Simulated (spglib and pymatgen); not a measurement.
# Er$_{2}$GeRh$_{3}$ structure problem

An unreduced description of a crystal follows.

```
Er2GeRh3
1.0
    2.04234    -4.62644    -2.27017
    0.28823     0.91676    -8.37694
    3.24051     4.45744     0.59932
Er Ge Rh
4 2 6
Direct
  0.42013   0.22139   0.93203
  0.16054   0.61077   0.80223
  0.16054   0.11077   0.30223
  0.42013   0.72139   0.43203
  0.79034   0.66608   0.11713
  0.79034   0.16608   0.61713
  0.79034   0.91608   0.36713
  0.29034   0.41608   0.36713
  0.79034   0.41608   0.86713
  0.29034   0.91608   0.86713
  0.79034   0.91608   0.86713
  0.79034   0.41608   0.36713
```

Task: Reduce this cell to its standard setting and name the space group.

Result: Trigonal, point group -3m, Pearson symbol hR6; the primitive cell holds 6 atoms. Sites, in one of the equivalent choices of origin:

Space group R-3m, hexagonal axes (No. 166); a = b = 5.5434 Å, c = 11.7013 Å, α = β = 90.00°, γ = 120.00°

| atom | site | symmetry | x | y | z |
|---|---|---|---|---|---|
| Er | 6c | 3m | 0.0000 | 0.0000 | 0.3702 |
| Ge | 3a | -3m | 0.0000 | 0.0000 | 0.0000 |
| Rh | 9d | .2/m | 0.5000 | 0.5000 | 0.5000 |

Structure: Materials Project mp-1076961, relaxed with DFT. By spglib and pymatgen, symprec 0.01 Å.
